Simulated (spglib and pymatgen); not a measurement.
**HoZn$_{3}$ in Pnma**

Space group Pnma (No. 62); a = 6.603 Å, b = 4.310 Å, c = 9.974 Å, α = β = γ = 90.00°

| atom | site | symmetry | x | y | z |
|---|---|---|---|---|---|
| Ho | 4c | .m. | 0.2217 | 0.7500 | 0.1611 |
| Zn | 4c | .m. | 0.0375 | 0.2500 | 0.3939 |
| Zn | 4c | .m. | 0.2222 | 0.2500 | 0.9557 |
| Zn | 4c | .m. | 0.4191 | 0.2500 | 0.3547 |

Question: Expand the sites to the full conventional cell.

Answer: 16 atoms, in fractional coordinates:

```
atom       x       y       z
----  ------  ------  ------
Ho    0.2217  0.7500  0.1611
Ho    0.2783  0.2500  0.6611
Ho    0.7217  0.7500  0.3389
Ho    0.7783  0.2500  0.8389
Zn    0.0375  0.2500  0.3939
Zn    0.4625  0.7500  0.8939
Zn    0.5375  0.2500  0.1061
Zn    0.9625  0.7500  0.6061
Zn    0.2222  0.2500  0.9557
Zn    0.2778  0.7500  0.4557
Zn    0.7222  0.2500  0.5443
Zn    0.7778  0.7500  0.0443
Zn    0.0809  0.7500  0.8547
Zn    0.4191  0.2500  0.3547
Zn    0.5809  0.7500  0.6453
Zn    0.9191  0.2500  0.1453
```

Structure: Materials Project mp-30736, relaxed with DFT. By spglib and pymatgen, symprec 0.01 Å.
